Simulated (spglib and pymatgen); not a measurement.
CuS: orthorhombic, a = 3.7541 Å, b = 6.5511 Å, c = 16.2929 Å, α = 90.00°, β = 90.00°, γ = 90.00°.

**Question.** Compute d for (010) and (323) and their interplanar angle.

**Answer.** d(010) = 6.551 Å, d(323) = 1.143 Å, angle between normals 69.6°; both lie in the zone [1 0 -1].

**Question.** Compute d for (3 2 -1) and (3 -2 3) and their interplanar angle.

**Answer.** d(3 2 -1) = 1.166 Å, d(3 -2 3) = 1.143 Å, angle between normals 44.6°; both lie in the zone [1 -3 -3].

**Question.** Compute d for (-1 0 3) and (3 0 -1) and their interplanar angle.

**Answer.** d(-1 0 3) = 3.088 Å, d(3 0 -1) = 1.248 Å, angle between normals 149.7°; both lie in the zone [010].

The structure is the DFT-relaxed one (GGA, GGA+U or r2SCAN) of Materials Project entry mp-555599. Analysis: spglib and pymatgen, 0.01 Å.
